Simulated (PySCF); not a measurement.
Gas-phase reaction: 3 GeO + 6 Cl2 → 3 GeCl4 + O3

Computed with PySCF and rigid-rotor harmonic-oscillator thermochemistry at 1 bar. † marks an energy on the PBE0/def2-TZVP geometry and frequencies; other levels use their own. 6-31G* has spherical d functions here. All species are closed-shell singlets. Ge: all electrons, no relativistic terms. Strong static correlation: O3.

HF/6-31G* gives ΔH°(298 K) = -1393 kJ.

Q: What do M06-2X/def2-TZVP†, r2SCAN/def2-TZVP†, BLYP/def2-TZVP† give?

A: M06-2X/def2-TZVP†: -1382 kJ; r2SCAN/def2-TZVP†: -1400 kJ; BLYP/def2-TZVP†: -1037 kJ. For scale, ΔH°(298 K) is -1393 kJ at this level, -1298 kJ at ωB97M-V/def2-TZVP†, and runs from -1494 to -714 kJ over the 20 levels computed († marks an energy on the PBE0/def2-TZVP geometry).
